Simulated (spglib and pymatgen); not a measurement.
```
KVF3
1.0
    4.12936     0.00000     0.00000
    0.00000     4.12936     0.00000
    0.00000     0.00000     4.12936
K V F
1 1 3
Direct
  0.00000   0.00000   0.00000
  0.50000   0.50000   0.50000
  0.00000   0.50000   0.50000
  0.50000   0.00000   0.50000
  0.50000   0.50000   0.00000
```

Question: Give the reciprocal lattice vectors (with 2π) and the volume of the Brillouin zone.

Answer: rows in 1/Å:
```
1.5216  0.0000  0.0000
0.0000  1.5216  0.0000
0.0000  0.0000  1.5216
```

Zone volume 3.523 Å⁻³.

Question: How many irreducible k-points remain of a Γ-centred 6×6×6 mesh, with time reversal?

Answer: 20 of 216.

Coordinates from mp-557257 of the Materials Project (computed, not measured). Worked out with spglib and pymatgen to 0.01 Å.
